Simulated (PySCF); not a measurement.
Gas-phase reaction: InCl + 3 H ⇌ InH₃ + Cl

Computed with PySCF and rigid-rotor harmonic-oscillator thermochemistry at 1 bar. † marks an energy on the PBE0/def2-TZVP geometry and frequencies; other levels use their own. Open shells (unrestricted): H (multiplicity 2), Cl (multiplicity 2, electronic degeneracy 6); the rest are closed-shell singlets. Spin-orbit splitting is ignored; it lowers the true energy and changes the entropy of Cl. B3LYP is the form with VWN-RPA correlation. In: scalar-relativistic def2 core potential, no spin-orbit coupling. InH₃: computed as isolated molecules; such fragments, hydroxides, amides, oligomers or adducts are transient or little studied in the gas. The harmonic model lacks anharmonicity and excited electronic states, which grow with temperature; levels with a mode under 35 cm⁻¹ are left out.

| level | ΔE electronic, kJ | ΔH°(298 K), kJ | ΔS°(298 K), J/K | ΔG°(1400 K), kJ |
|---|---|---|---|---|
| B3LYP/def2-TZVP† | -283 | -252 | -195 | 43 |
| BLYP/def2-TZVP† | -262 | -232 | -195 | 64 |
| PBE/def2-SVP | -238 | -209 | -195 | 84 |
| PBE0/def2-TZVP | -262 | -232 | -195 | 64 |
| LDA/def2-TZVP† | -300 | -270 | -195 | 25 |
| ωB97M-V/def2-TZVP† | -291 | -260 | -195 | 35 |
| ωB97X-V/def2-TZVP† | -296 | -266 | -195 | 29 |
ΔH° is lowest at LDA/def2-TZVP† and highest at PBE/def2-SVP. No reference value is set beside these.
